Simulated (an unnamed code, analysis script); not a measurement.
# Calculated records

MnPd: how near to magnetism. The structure is tetragonal, space group P4/mmm (No. 123). The conventional cell has a = 2.877 Å, b = 2.877 Å, c = 3.585 Å, α = 90.00°, β = 90.00°, γ = 90.00°. Nearest to Mn lie 8 Pd at 2.71 Å and 4 Mn at 2.88 Å. Pd has 8 Mn at 2.71 Å and 4 Pd at 2.88 Å nearest. Farther neighbours are not listed. The calculation used PBE, PAW set soft_2; collinear runs at fixed total moment and in a field on the spins (and 4 further levels or steps) in the unnamed code and analysis script 1, with cutoff 420 eV, 13×13×11 k-mesh, Fermi-Dirac occupations, smearing width 0.05 eV in one of its runs. The state of the free run is ferromagnetic, the net moment of the free run is 4.34 μB and the energy of the free run from the state without spin is -1301 meV a cell. The lowest of the fixed moments tried is M = 4.444 μB, -1295 meV. The dM/dB between 0 and 300 T is 0.0521 μB a cell per 1000 T. At this level the system is magnetic: the free run keeps 3.89 μB on the largest site. No other order was typed. The free run, at 4.34 μB, lies 1301 meV under the state without spin and so below every fixed moment tried: the minimum falls between two of them. Among the fixed moments, E(M) falls 1295 meV below the state without spin and is lowest near 4.444 μB on this grid.

```xyz
2
Lattice="2.8770 0.0000 0.0000 0.0000 2.8770 0.0000 0.0000 0.0000 3.5850" Properties=species:S:1:pos:R:3 pbc="T T T"
Mn    0.0000    0.0000    0.0000
Pd    1.4385    1.4385    1.7925
```

Measured cost of this study's runs, whether or not they are used above (unnamed code, MnPd, 2 atoms, cutoff 420 eV), on shared hosts:

| run | level | k-mesh | hardware | runs | wall time |
| --- | --- | --- | --- | --- | --- |
| SCF | PBE, spin-polarised | 12×12×10 | 1 thread of Intel Xeon at 2.70GHz | 1 | 23 s |
| SCF, from a saved state | PBE, spin-polarised | 13×13×11 | 2 threads of Intel Xeon at 2.70GHz | 1 | 5.5 s |
| SCF | PBE | 13×13×11 | 1 thread of Intel Xeon at 2.70GHz | 2 | 3.7 to 5.6 s each |
| SCF | PBE, spin-polarised | 13×13×11 | 1 thread of Intel Xeon at 2.70GHz | 13 | 13 to 62 s each |

Each time is that of one step. Some steps read the files of earlier runs, which need not all be listed here.

[Logs and program files are shortened in this print: banners, set-up blocks, solver, clock and traceback lines can be left out without a mark of their own.]

[Logs are printed without paths, hosts, clocks, repeated set-up lines and the standing remarks that a program may print on its own settings, such as how far it seeks lower states.]

[Hosts, paths, dates, database ids (printed as entryN), source tags and the programs' standing remarks are cut or masked in the printed files.]
